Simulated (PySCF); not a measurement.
Gas-phase reaction: ZnH₂ + F₂ ⇌ Zn + 2 HF

Energies from PySCF, thermal terms from the rigid-rotor harmonic-oscillator model, ideal gas at 1 bar. † marks an energy on the PBE0/def2-TZVP geometry and frequencies; other levels use their own. 6-31G* has spherical d functions here. All species are closed-shell singlets. B3LYP is the form with VWN-RPA correlation. Zn: all electrons, no relativistic terms. ZnH₂: computed as isolated molecules; such fragments, hydroxides, amides, oligomers or adducts are transient or little studied in the gas.

```json
[
 {"level": "B3LYP/6-31G*", "ΔH°(298 K), kJ": "-412"},
 {"level": "B3LYP/def2-TZVP†", "ΔH°(298 K), kJ": "…"},
 {"level": "BLYP/def2-TZVP†", "ΔH°(298 K), kJ": "-526"},
 {"level": "HF/def2-TZVP†", "ΔH°(298 K), kJ": "…"},
 {"level": "PBE/def2-SVP", "ΔH°(298 K), kJ": "-454"},
 {"level": "PBE0/def2-QZVP†", "ΔH°(298 K), kJ": "-549"},
 {"level": "PBE0/def2-SVP†", "ΔH°(298 K), kJ": "-499"},
 {"level": "LDA/def2-TZVP†", "ΔH°(298 K), kJ": "…"},
 {"level": "ωB97X-V/def2-TZVP†", "ΔH°(298 K), kJ": "…"}
]
```

Question: Some entries are withheld; supply them.

Answer: 
- B3LYP/def2-TZVP†, ΔH°(298 K), kJ: -546
- HF/def2-TZVP†, ΔH°(298 K), kJ: -602
- LDA/def2-TZVP†, ΔH°(298 K), kJ: -504
- ωB97X-V/def2-TZVP†, ΔH°(298 K), kJ: -512
